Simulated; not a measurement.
One base run on the (001) slab of Au (cut from a parent of space group no. 225; 4 atoms in the cell) and variants with one or two settings moved

```
Au
1.0
    2.90648     0.00000     0.00000
   -2.90648     2.90648     0.00000
    0.00000     0.00000    18.25690
Au
4
Direct
  0.00000   0.00000   0.44288
  0.00000   0.50000   0.32864
  0.00000   0.00000   0.67136
  0.00000   0.50000   0.55712
```

Base run A: PBE, PAW files, self-consistent single point.

Its settings: basis.ecutwfc = 420 eV; kpoints.mp_grid.grid = 21 21 1; hamiltonian.xc = pbe; hamiltonian.pseudopotentials = {kind: paw} (an earlier, softer set of the program's PAW files); scf.occupations.method = cold; scf.occupations.width = 0.1 eV; efield.axis = 3; efield.dipole_correction = true.

The starting cell comes from a database of computed structures (which also holds hypothetical and non-ambient phases and stackings), without a prior relaxation at this level. The slab is cut from that crystal, and its faces are unrelaxed. Its lattice was rescaled in the plane by a random factor within 2.5 % of one. Spin-orbit coupling is off.

ΔF is the free energy per atom less that of run A. 

Runs:
- B: vacuum of 18 angstrom (first run: 12 Å); efield.axis: 3 → default; efield.dipole_correction: true → default
- C: 2 x 2 x 1 supercell at the zone centre alone; kpoints.mp_grid.grid: 21 21 1 → 1 1 1
- D: scf.mixing.preconditioner: default (the program chose LDOS) → resta; scf.mixing.eps_inf: default → 5
- E: scf.mixing.algorithm: default (the program chose MSR1) → broyden; scf.mixing.beta: default → 1
- F: scf.mixing.algorithm: default (the program chose MSR1) → msr1

```tsv
run	ΔF (meV/atom)	largest force (eV/Å)	k-points	valence electrons
A	0.00	0.087	66	76
B	0.00	0.087	66	76
C	1278.6	0.270	1	304
D	0.00	0.087	66	76
E	0.00	0.087	66	76
F	0.00	0.087	66	76
```

Run C against A: The free energy rises by 1.28 eV/atom and the largest force goes from 0.087 to 0.270 eV/Å.

Run F against A: The free energy hardly moves (within 1 meV/atom) and the largest force stays at 0.087 eV/Å.

Keys are those of the program.
